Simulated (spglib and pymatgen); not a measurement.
Space group P6₃/mcm (No. 193); a = b = 9.700 Å, c = 6.781 Å, α = β = 90.00°, γ = 120.00°

| atom | site | symmetry | x | y | z |
|---|---|---|---|---|---|
| Pr | 6g | m2m | 0.2737 | 0.2737 | 0.2500 |
| Pr | 4d | 3.2 | 0.3333 | 0.6667 | 0.0000 |
| Bi | 6g | m2m | 0.6158 | 0.6158 | 0.2500 |
| Br | 2b | -3.m | 0.0000 | 0.0000 | 0.0000 |

**Question.** Compute the powder pattern for Mo Kα radiation (λ = 0.71073 Å).

**Answer.** Simulated powder pattern, Mo Kα, λ = 0.71073 Å (kinematic, ideal powder, no thermal factors, no anomalous dispersion; the 30 strongest lines at most, above 1 %, up to 2θ = 45°):

| 2θ (°) | I/Imax (%) | hkl |
|---|---|---|
| 10.34 | 8.4 | (1 1 -2 1) |
| 12.03 | 18 | (0002) |
| 12.85 | 5.5 | (2 1 -3 0) |
| 14.20 | 68 | (2 1 -3 1) |
| 14.58 | 86 | (3 0 -3 0) |
| 14.69 | 100 | (1 1 -2 2) |
| 18.56 | 29 | (3 1 -4 1) |
| 18.95 | 9.2 | (3 0 -3 2) |
| 20.76 | 26 | (2 2 -4 2) |
| 22.10 | 11 | (3 2 -5 1) |
| 22.25 | 21 | (2 1 -3 3) |
| 24.20 | 13 | (0004) |
| 25.31 | 12 | (3 1 -4 3) |
| 25.46 | 19 | (4 1 -5 2) |
| 25.87 | 5.5 | (4 2 -6 0) |
| 26.58 | 21 | (4 2 -6 1) |
| 27.31 | 9.6 | (5 0 -5 2) |
| 27.92 | 13 | (5 1 -6 1) |
| 28.05 | 5.5 | (3 2 -5 3) |
| 28.37 | 28 | (3 0 -3 4) |
| 31.75 | 13 | (4 2 -6 3) |
| 32.79 | 6.1 | (6 1 -7 1) |
| 32.90 | 7.9 | (5 1 -6 3) |
| 33.11 | 6.5 | (2 1 -3 5) |
| 36.61 | 9.9 | (5 3 -8 2)+(7 0 -7 2) |
| 37.67 | 6.8 | (1 1 -2 6) |
| 39.73 | 5.7 | (6 3 -9 1) |
| 40.32 | 5.9 | (4 2 -6 5) |
| 41.19 | 6.8 | (6 3 -9 2) |
| 41.50 | 5.9 | (8 0 -8 2) |

Coordinates from mp-1209360 of the Materials Project (computed, not measured). Worked out with spglib and pymatgen to 0.01 Å.
